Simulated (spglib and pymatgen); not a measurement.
Space group Imm2 (No. 44); a = 4.0909 Å, b = 20.3859 Å, c = 5.7915 Å, α = 90.00°, β = 90.00°, γ = 90.00°

| atom | site | symmetry | x | y | z |
|---|---|---|---|---|---|
| Zn | 4d | m.. | 0.5000 | 0.0987 | 0.4937 |
| Zn | 4d | m.. | 0.0000 | 0.2014 | 0.0003 |
| Cd | 2a | mm2 | 0.0000 | 0.0000 | 0.0119 |
| Se | 4d | m.. | 0.0000 | 0.1046 | 0.7384 |
| Se | 4d | m.. | 0.5000 | 0.1990 | 0.2465 |
| S | 2b | mm2 | 0.5000 | 0.0000 | 0.2804 |

All S atoms are moved by 0.15 Å along [001], the rest is kept.

Q: Give the symmetry of the changed crystal and its independent sites.

A: Orthorhombic, point group mm2 (order 4, from 4), Pearson symbol oI20. (No energy is implied.) Sites in one of the equivalent settings:

Space group Imm2 (No. 44); a = 4.091 Å, b = 20.386 Å, c = 5.791 Å, α = β = γ = 90.00°

```tsv
atom	site	symmetry	x	y	z
Zn	4d	m..	0.5000	0.0987	0.4937
Zn	4d	m..	0.0000	0.2014	0.0003
Cd	2a	mm2	0.0000	0.0000	0.0119
Se	4d	m..	0.0000	0.1046	0.7384
Se	4d	m..	0.5000	0.1990	0.2465
S	2b	mm2	0.5000	0.0000	0.3063
```

Coordinates from mp-1215630 of the Materials Project (computed, not measured). (spglib and pymatgen; tolerance 0.01 Å.)
